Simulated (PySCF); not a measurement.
C3H11ClSi2, SMILES Cl[Si@](CC)(C)[SiH3].

Coordinates come from a r2SCAN-D4/def2-SVP optimisation. The structure was generated by enumeration; whether it is a known compound was not checked. One conformer was computed; it need not be the lowest.

Two levels are set side by side: TDA-PBE/def2-SVPD (PySCF) and TDA-M06-2X/def2-SVPD (PySCF). Vertical, same geometry. The lowest singlet is HOMO→LUMO 92 % with PBE and HOMO→LUMO+1 89 % with the other functional; states are paired by order. Differences are taken from unrounded values.

| quantity | TDA-M06-2X | TDA-PBE | TDA-PBE minus TDA-M06-2X |
|---|---|---|---|
| lowest singlet excitation (eV) | 6.59 | 6.02 | -0.57 |
| lowest triplet excitation (TDA) (eV) | 5.96 | 5.38 | -0.58 |

A lower first singlet is the usual sign of a functional without exact exchange. Differences between two approximate levels are no errors against the true value.

Rough cost on one machine, each run with all the roots and properties that it gave: TDA-M06-2X against TDA-PBE about 10 times.
